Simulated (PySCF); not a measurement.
Gas-phase reaction: 2 InHCl2 = InCl + InCl3 + H2

Energies from PySCF (xtb for GFN2), thermal terms from the rigid-rotor harmonic-oscillator model, ideal gas at 1 bar. † marks an energy on the PBE0/def2-TZVP geometry and frequencies; other levels use their own. MP2 and CCSD(T) freeze the core. All species are closed-shell singlets. In: scalar-relativistic def2 core potential, no spin-orbit coupling. InHCl2: computed as isolated molecules; such fragments, hydroxides, amides, oligomers or adducts are transient or little studied in the gas. MP2 isn't extrapolated to the basis-set limit. CCSD(T) isn't extrapolated to the basis-set limit.

```json
[
 {"level": "CCSD(T)/def2-TZVPP†", "ΔH°(298 K), kJ": "-45"},
 {"level": "GFN2-xTB", "ΔH°(298 K), kJ": "[?]"},
 {"level": "HF/def2-TZVP†", "ΔH°(298 K), kJ": "-40"},
 {"level": "M06-2X/def2-TZVP†", "ΔH°(298 K), kJ": "-51"},
 {"level": "MP2/def2-TZVPP†", "ΔH°(298 K), kJ": "[?]"},
 {"level": "PBE0/def2-QZVP†", "ΔH°(298 K), kJ": "[?]"},
 {"level": "r2SCAN/def2-TZVP†", "ΔH°(298 K), kJ": "-41"},
 {"level": "ωB97X-V/def2-TZVP†", "ΔH°(298 K), kJ": "[?]"}
]
```

Problem. Fill in the missing entries.

Solution. 
- GFN2-xTB, ΔH°(298 K), kJ: -85
- MP2/def2-TZVPP†, ΔH°(298 K), kJ: -57
- PBE0/def2-QZVP†, ΔH°(298 K), kJ: -41
- ωB97X-V/def2-TZVP†, ΔH°(298 K), kJ: -29
